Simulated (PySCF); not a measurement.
Gas-phase reaction: GeH2Cl2 + 4 GeHCl ⇌ Ge2H6 + 3 GeCl2

Method: PySCF energies plus ideal-gas RRHO corrections (1 bar). † marks an energy on the PBE0/def2-TZVP geometry and frequencies; other levels use their own. CCSD(T) freezes the core. All species are closed-shell singlets. B3LYP is the form with VWN-RPA correlation. Ge: all electrons, no relativistic terms. GeHCl: computed as isolated molecules; such fragments, hydroxides, amides, oligomers or adducts are transient or little studied in the gas. CCSD(T) isn't extrapolated to the basis-set limit.

```tsv
level	ΔH°(298 K), kJ
B3LYP/def2-TZVP†	(withheld)
CCSD(T)/def2-SVP†	-319
PBE/def2-TZVP†	(withheld)
PBE0/def2-TZVP	-347
ωB97M-V/def2-TZVP†	-329
```

### Question
Some entries are withheld; supply them.

### Answer

- B3LYP/def2-TZVP†, ΔH°(298 K), kJ: -322
- PBE/def2-TZVP†, ΔH°(298 K), kJ: -351
